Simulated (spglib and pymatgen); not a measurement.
**LaTlPd structure problem**

```cif
data_La3Pd3Tl3
_chemical_formula_sum 'La3 Tl3 Pd3'
_space_group_name_H-M_alt 'P-62m'
_space_group_IT_number 189
_space_group_name_Hall 'P -6 -2'
_cell_length_a 8.00618
_cell_length_b 8.00618
_cell_length_c 3.99141
_cell_angle_alpha 90.000
_cell_angle_beta 90.000
_cell_angle_gamma 120.000
loop_
_atom_site_label
_atom_site_type_symbol
_atom_site_symmetry_multiplicity
_atom_site_Wyckoff_symbol
_atom_site_fract_x
_atom_site_fract_y
_atom_site_fract_z
_atom_site_occupancy
La1 La 3 g 0.40633 0.40633 0.50000 1
Tl1 Tl 3 f 0.00000 0.25910 0.00000 1
Pd1 Pd 2 c 0.33333 0.66667 0.00000 1
Pd2 Pd 1 b 0.00000 0.00000 0.50000 1
```

Which lines does a powder of this crystal give with Mo Kα radiation (λ = 0.71073 Å)?

Simulated powder pattern, Mo Kα, λ = 0.71073 Å (kinematic, ideal powder, no thermal factors, no anomalous dispersion; the 30 strongest lines at most, above 1 %, up to 2θ = 45°):

| 2θ (°) | d (Å) | I/Imax (%) | hkl |
|---|---|---|---|
| 10.19 | 4.003 | 6.1 | (1 1 -2 0) |
| 10.22 | 3.991 | 7.5 | (0001) |
| 14.45 | 2.826 | 100 | (1 1 -2 1) |
| 15.59 | 2.621 | 60 | (2 1 -3 0) |
| 15.61 | 2.617 | 72 | (2 0 -2 1) |
| 17.69 | 2.311 | 37 | (3 0 -3 0) |
| 18.67 | 2.191 | 36 | (2 1 -3 1) |
| 20.51 | 1.996 | 24 | (0002) |
| 21.30 | 1.923 | 8.7 | (3 1 -4 0) |
| 23.66 | 1.733 | 8.3 | (4 0 -4 0) |
| 23.67 | 1.732 | 11 | (3 1 -4 1) |
| 25.82 | 1.591 | 7.0 | (3 2 -5 0) |
| 25.83 | 1.590 | 8.6 | (4 0 -4 1) |
| 25.87 | 1.588 | 31 | (2 1 -3 2) |
| 27.21 | 1.510 | 22 | (3 0 -3 2) |
| 27.83 | 1.478 | 42 | (3 2 -5 1) |
| 29.74 | 1.385 | 6.6 | (3 1 -4 2) |
| 31.47 | 1.310 | 6.1 | (4 2 -6 0) |
| 31.51 | 1.309 | 7.2 | (4 0 -4 2) |
| 32.70 | 1.263 | 10 | (1 1 -2 3) |
| 33.16 | 1.245 | 6.3 | (5 1 -6 0) |
| 33.20 | 1.244 | 6.6 | (3 2 -5 2) |
| 33.25 | 1.242 | 8.2 | (2 0 -2 3) |
| 34.79 | 1.189 | 14 | (5 1 -6 1) |
| 37.86 | 1.095 | 6.8 | (4 2 -6 2) |
| 38.81 | 1.070 | 6.2 | (5 2 -7 1) |
| 39.31 | 1.056 | 7.4 | (5 1 -6 2) |
| 40.69 | 1.022 | 7.1 | (6 1 -7 1) |
| 40.76 | 1.021 | 12 | (3 2 -5 3) |
| 42.95 | 0.971 | 7.5 | (4 4 -8 1) |

The structure is the DFT-relaxed one (GGA, GGA+U or r2SCAN) of Materials Project entry mp-30754. Analysis: spglib and pymatgen, 0.01 Å.
